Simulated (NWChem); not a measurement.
Molecule: C₃H₆OSi; SMILES O1[SiH2]CC1=C

```xyz
11

C      0.1131     2.2005     0.0000
C      0.0005     0.8733     0.0000
C     -1.2282    -0.0289     0.0000
Si     0.0734    -1.3898     0.0000
O      1.0730     0.0006     0.0000
H     -0.7805     2.8252     0.0000
H      1.0968     2.6732     0.0000
H     -1.8583     0.0731     0.8958
H     -1.8583     0.0731    -0.8958
H      0.2378    -2.2309     1.2183
H      0.2378    -2.2309    -1.2183
```
Atoms are numbered in this order, from 1.

Computed with NWChem. Structure relaxed at the PBE0/def2-SVP level. Hybrids' shares of exact exchange are those that their runs print; pure functionals count as 0. The functionals differ in more than this share.

| row | share of exact exchange | highest occupied level (eV) |
|---|---|---|
| PBE/def2-TZVP | 0.00 | -5.41 |
| BLYP/def2-TZVP | 0.00 | -5.26 |
| B3LYP/def2-TZVP | 0.20 | withheld |
| PW6B95/def2-TZVP | 0.28 | -6.66 |
| Hartree-Fock/def2-TZVP | 1.00 | -9.11 |

Task: Fit a straight line of the last column on the one before it, predict the withheld value, and compare with the run.

Result: 
1. Means of the 4 shown rows: x = 0.320, y = -6.610. Slope Σ(x − x̄)(y − ȳ)/Σ(x − x̄)² = -2.514/0.6688 = -3.759; intercept -5.407.
2. The shown rows scatter about the line by 0.127 (root mean square); the largest residual is -0.20, at PW6B95/def2-TZVP.
3. At x = 0.20 (B3LYP/def2-TZVP; inside the shown range) the line gives -6.16.
4. The run gives -6.35, -0.19 from the line, 1.5 times the scatter.
